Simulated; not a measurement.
# The gap of Cs3SrPb2Br9 (perovskite [001] superlattice) (P4/mmm): a ladder of methods and an error budget, part 2 of 2

The study climbs from cheap functionals to G0W0 on Cs3SrPb2Br9 (perovskite [001] superlattice) (P4/mmm) and then asks what each convergence step is worth.

Density functionals, hybrids, G0W0, plane waves, PAW. Known limits of the many-body steps: not at the basis limit; no spin-orbit coupling; coarse k mesh.

So far. Step 4 (HSE06): The gap stands +0.72 eV against PBEsol. Step 5 (G0W0, 2×2×2 mesh, 275 empty bands, screening to 34 eV …): The gap on the mesh goes from 1.77 eV to 2.69 eV, a correction of +0.92 eV. Between the two edge states, bare exchange in place of the xc potential would open the gap by 6.06 eV, and correlation takes back 5.13 eV. The start differs from the 1.82 eV found before because the density comes from another mesh.

The structure was built from a prototype and need not be the compound's stable phase.

## 6. G0W0, 2×2×2 mesh, 1068 empty bands, screening to 84 eV, PAW set soft_1 files

Level of this step: G0W0 on PBEsol, plane waves, PAW; PAW set soft_1.

Another rung: the empty bands reach about as high as the screening cutoff, so the two stay in balance.

The input, input.yaml:

```yaml
crystal:
  lattice:
    - [5.886725698, 0.0, 0.0]
    - [0.0, 5.886725698, 0.0]
    - [0.0, 0.0, 17.6447967745]
  atoms:
    - { symbol: Cs, position: [0.0, 0.0, 0.0841798221] }
    - { symbol: Br, position: [0.5, 0.5, 0.0832988013] }
    - { symbol: Pb, position: [0.5, 0.5, 0.2499212715] }
    - { symbol: Br, position: [0.5, 0.0, 0.2497787666] }
    - { symbol: Br, position: [0.0, 0.5, 0.2497787666] }
    - { symbol: Cs, position: [0.0, 0.0, 0.4160992945] }
    - { symbol: Br, position: [0.5, 0.5, 0.4160992945] }
    - { symbol: Pb, position: [0.5, 0.5, 0.5822773175] }
    - { symbol: Br, position: [0.5, 0.0, 0.5824198224] }
    - { symbol: Br, position: [0.0, 0.5, 0.5824198224] }
    - { symbol: Cs, position: [0.0, 0.0, 0.7480187669] }
    - { symbol: Br, position: [0.5, 0.5, 0.7488997876] }
    - { symbol: Sr, position: [0.5, 0.5, 0.9160992945] }
    - { symbol: Br, position: [0.5, 0.0, 0.9160992945] }
    - { symbol: Br, position: [0.0, 0.5, 0.9160992945] }
kpoints:
  mp_grid: { grid: [2, 2, 2] }
hamiltonian:
  xc: pbesol
  pseudopotentials: { kind: paw, paw: { folder: soft_1 }, xc_functional: pbe }
scf:
  occupations: { method: fixed }
gw:
  n_empty_bands: 1068
  ecut_chi: 84.0
  qp_bands: [v4, c4]
  qp_kpoints: band_edges
  screening: { model: contour_deformation }
```

On the command line:

```console
$ dft run input.yaml --threads 8 --pin off --max-ram 17510MiB --backend cpu --events-out ev --progress --plain --runs-dir out
```

Numbers of over 12 decimals in the logs are rounded to 6 here.

What it wrote:

```text
[...]
Crystal: 15 atoms, lattice volume = 611.455 Å³
Basis set: ecut = 420 eV, 11887 PW (Γ)
Bands: 79, of which v1, the nominal top of the filled ones, is band 64 counted from 1 (63 counted from 0)
Symmetry: 16 space group operations
[...]
k-points: 6 of 8
[...]
SCF iter   1: F=—  HF=-68420.799866 eV  |F-HF|=—  |Δ(HF+E_count)|=         —  Δρ=2.65e-2  dr2=2.02e1  ethr=3.10e-3  ⟨swp⟩=8.3  Hψ=2236  notcnv=0  defer=72
[...]
SCF iter   9: F=-68414.295642 eV  HF=-68414.295642 eV  |F-HF|=1.10e-7  |Δ(HF+E_count)|=   3.77e-7  Δρ=2.42e-6  dr2=8.41e-8  ethr=7.81e-11  ⟨swp⟩=21.5  Hψ=3761  notcnv=0
SCF 1 converged in 9 iterations: F = -68414.295642 eV  dr2 = 8.41e-8
[...]
G₀W₀ screening: q 1/6
[... further progress lines ...]
SCF converged after 9 iterations
Free energy (F): -68414.295642 eV
[...]
Internal energy: -68414.295642 eV  (E = F + TS)
E sigma→0 (E₀):  -68414.295642 eV
Fermi energy:    3.376130 eV
[...]
--- Band table (eV; the first three rows and the last of 6) ---
  k-point 0: bands = [... 60 lower, 1.6466, 1.7215, 1.7215, 1.9418, 6.3119, 6.6098, 7.0942, 7.3933, ... 11 higher]
  k-point 1: bands = [... 60 lower, 1.6836, 1.7175, 1.7175, 1.7346, 6.5527, 6.7663, 6.8833, 7.0943, ... 11 higher]
  k-point 2: bands = [... 60 lower, 1.8567, 1.8795, 2.3015, 2.6899, 5.6864, 5.9351, 6.1120, 7.6705, ... 11 higher]
  k-point 5: bands = [... 60 lower, 2.0305, 2.0372, 3.0212, 3.3085, 5.1418, 5.1418, 5.4327, 5.4327, ... 11 higher]
[...]
bands read: the sum over 1132 bands ends inside a degenerate multiplet in 2 slots, whose members it reads at an even weight; the widest, k=0: bands 1132 to 1133 (counted from 1) at 1/2 each
[...]
0    61      1.6466   -19.1356     2.7620   -15.4564  0.7352     0.6960     0.7294  root
     0    62      1.7215   -19.6735     2.7618   -15.8836  0.7448     0.6502     0.6935  root
     0    63      1.7215   -19.6735     2.7618   -15.8836  0.7448     0.6502     0.6935  root
     0    64      1.9418   -19.3916     2.0679   -16.6518  0.7483     1.2553     1.2699  root
     0    65      6.3119    -5.6511    -3.3786    -9.4661  0.7951     6.7535     6.7483  root
     0    66      6.6098    -7.7348    -3.3993   -11.6945  0.7825     7.1793     7.1702  root
     0    67      7.0942    -5.0184    -3.9799    -9.7194  0.7821     7.8326     7.8151  root
     0    68      7.3933    -4.7440    -3.5471    -8.7525  0.7934     7.8612     7.8547  root
     1    61      1.6836   -19.1599     2.6027   -15.6719  0.7388     0.7673     0.7983  root
     1    62      1.7175   -19.6777     2.7588   -15.8815  0.7455     0.6359     0.6801  root
     1    63      1.7175   -19.6777     2.7588   -15.8815  0.7455     0.6359     0.6801  root
     1    64      1.7346   -19.0747     2.3169   -16.0185  0.7413     0.9763     0.9952  root
     1    65      6.5527    -4.6802    -3.4244    -8.4972  0.7975     6.9497     6.9453  root
     1    66      6.7663    -5.3268    -3.3761    -9.1234  0.7965     7.1916     7.1868  root
     1    67      6.8833    -8.6610    -3.4491   -12.7094  0.7735     7.4936     7.4825  root
     1    68      7.0943    -5.0189    -3.9803    -9.7203  0.7821     7.8329     7.8154  root
     2    61      1.8567   -19.2700     2.7779   -15.5281  0.7371     0.8545     0.8927  root
     2    62      1.8795   -19.3182     2.8229   -15.5670  0.7348     0.9172     0.9511  root
     2    63      2.3015   -19.8339     2.1814   -16.9537  0.7438     1.5851     1.6027  root
     2    64      2.6899   -19.5320     1.7545   -17.1788  0.7540     2.0804     2.0913  root
     2    65      5.6864    -8.7239    -3.5785   -12.9640  0.7679     6.3621     6.3480  root
     2    66      5.9351    -8.9139    -3.6625   -13.2617  0.7629     6.6368     6.6203  root
     2    67      6.1120    -9.0840    -3.3050   -12.9903  0.7777     6.7234     6.7132  root
     2    68      7.6705    -5.9441    -4.1157   -10.8033  0.7716     8.4334     8.4140  root
[...]
5    61      2.0305   -19.5179     2.8310   -15.7428  0.7355     1.0510     1.0865  root
     5    62      2.0372   -19.5425     2.8307   -15.7673  0.7356     1.0572     1.0926  root
     5    63      3.0212   -19.6512     1.7633   -17.2910  0.7529     2.4130     2.4245  root
     5    64      3.3085   -19.4020     1.4558   -17.4251  0.7589     2.7797     2.7874  root
     5    65      5.1418    -7.9504    -3.4968   -12.0611  0.7752     5.7671     5.7557  root
     5    66      5.1418    -7.9504    -3.4968   -12.0611  0.7752     5.7671     5.7557  root
     5    67      5.4327    -8.3974    -3.5582   -12.5953  0.7690     6.0857     6.0722  root
     5    68      5.4327    -8.3974    -3.5582   -12.5953  0.7690     6.0857     6.0722  root
```

It took 16 min on 8 threads of Arm Neoverse N1, shared host; peak memory 14 GiB.

Numbers from this step:

| Item | Value |
| --- | --- |
| bands summed | 1132 |
| RPA ε∞ on this mesh (eigenvalues) | 3.591, 7.810, 7.810 |
| plane waves in the screening matrix | 1079 |
| q-points in the mesh | 8 |
| G0W0 gap on the mesh | 2.896 eV |
| k of the valence top | -0.5, -0.5, 0 |
| k of the conduction bottom | -0.5, -0.5, -0.5 |
| starting gap on the mesh | 1.766 eV |
| Z at the valence top | 0.7602 |
| Z at the conduction bottom | 0.7752 |
| least direct G0W0 gap on the computed points | 2.905 eV |

Against the run with 2×2×2 mesh, 275 empty bands, screening to 34 eV, PAW set soft_1 files, the gap moves by +0.21 eV.

Limits: finite bands, cutoff and mesh; no spin-orbit coupling; coarse k mesh. v1 is the top filled band, c1 the lowest empty one. The levels before and after the correction (eV, zero at the valence-band top of each column):

```csv
,conduction bottom,valence top
Kohn-Sham,1.77,0.00
G0W0,2.90,0.00
```

```csv
,level,occupation,energy (eV)
Kohn-Sham,(-0.5 -0.5 0) v3,2,-1.339
Kohn-Sham,(-0.5 -0.5 0) v2,2,-0.370
Kohn-Sham,(-0.5 -0.5 0) v1,2,0.000
Kohn-Sham,(-0.5 -0.5 0) c1-c2,0,1.774
Kohn-Sham,(-0.5 -0.5 0) c3,0,2.049
Kohn-Sham,(-0.5 -0.5 -0.5) v3,2,-1.339
Kohn-Sham,(-0.5 -0.5 -0.5) v2,2,-0.355
Kohn-Sham,(-0.5 -0.5 -0.5) v1,2,-0.068
Kohn-Sham,(-0.5 -0.5 -0.5) c1-c2,0,1.766
Kohn-Sham,(-0.5 -0.5 -0.5) c3,0,2.057
G0W0,(-0.5 -0.5 0) v3,2,-1.767
G0W0,(-0.5 -0.5 0) v2,2,-0.455
G0W0,(-0.5 -0.5 0) v1,2,0.000
G0W0,(-0.5 -0.5 0) c1-c2,0,2.905
G0W0,(-0.5 -0.5 0) c3,0,3.202
G0W0,(-0.5 -0.5 -0.5) v3,2,-1.767
G0W0,(-0.5 -0.5 -0.5) v2,2,-0.435
G0W0,(-0.5 -0.5 -0.5) v1,2,-0.072
G0W0,(-0.5 -0.5 -0.5) c1-c2,0,2.896
G0W0,(-0.5 -0.5 -0.5) c3,0,3.213
```

How the two edges are built up, in eV (the quasiparticle level is the starting level plus Σx plus Σc less Vxc):

```csv
run,edge,start,Σx,Σc,Vxc,Z,QP
339 bands,valence top,3.38,-19.50,1.99,-17.55,0.77,3.42
339 bands,conduction bottom,5.14,-7.95,-3.14,-12.06,0.78,6.11
1132 bands,valence top,3.38,-19.50,1.43,-17.55,0.76,2.86
1132 bands,conduction bottom,5.14,-7.95,-3.50,-12.06,0.78,5.76
```

## 7. The ladder

Times are wall times on 8 threads of Arm Neoverse N1, shared host, good to a factor of about two. G0W0 rows are gaps on the mesh, lowered by the amount that the mesh misses the start's edges, a rough step that assumes the same correction there.

```csv
level,gap (eV),least direct gap (eV),time
PBEsol,1.82,1.83,40 s
PBEsol+SOC,0.83,0.83,2.9 min
HSE06,2.54,2.55,9.3 min
G0W0@PBEsol (275 empty bands),2.69,-,1.8 min
G0W0@PBEsol (1068 empty bands),2.90,-,16 min
```

## 8. Adding up the best estimate

```csv
term,eV,running total (eV)
"G0W0 on the mesh, top rung",2.896,2.896
"to the limit, by a line in one over the bands through the two top rungs",+0.088,2.984
"spin-orbit change, from PBEsol",−0.986,1.998
```

## 9. Outcome

| Item | Value |
| --- | --- |
| PBEsol gap | 1.82 eV, indirect (only 8 meV under the direct gap) |
| HSE06 | 2.54 eV |
| G0W0, top rung on the mesh | 2.90 eV |
| best estimate, G0W0@PBEsol with spin-orbit change | 2.00 eV |
| GW settings of the top rung | 2×2×2 mesh, 1068 empty bands, screening to 84 eV, PAW set soft_1 files |
| known limits | one-shot GW, static lattice; one k mesh, untested; coarse k mesh |

**Reading.** The best estimate for G0W0@PBEsol is 2.00 eV, direct by PBEsol+SOC, against 0.83 eV at the start (both with spin-orbit coupling). The limit rests on the two highest rungs, unchecked by another pair. Among the functionals HSE06 comes nearest: −0.44 eV from the estimate without its spin-orbit term (2.98 eV). A spin-orbit term this large, taken from DFT and added afterwards, is rough: it also changes the screening and the orbitals that GW builds on. The coupling also moves a band edge to another k point, so its change of the gap does not carry over to G0W0 exactly. All runs took 31 min, 58 % of it in G0W0. The 2×2×2 mesh is coarse for this cell (its supercell is 12 Å along the shortest edge). The RPA ε∞ on it, from the PBEsol start, is 3.59 and 7.81; such meshes misread the long-range screening, most where the gap is narrow.

[Paths, hosts, dates, memory and timing lines, banners, echoed tables and standing remarks are left out of the program output.]

[Logs are printed without paths, hosts, clocks, repeated set-up lines and the standing remarks that a program may print on its own settings, such as how far it seeks lower states.]

[Runs of the session that timed out or met a known fault of the program may be left out.]

[Cells called generated may have been cut or substituted from an entry of the Crystallography Open Database or the Materials Project.]

[Hosts, paths, dates, database ids (printed as entryN), source tags and the programs' standing remarks are cut or masked in the printed files.]
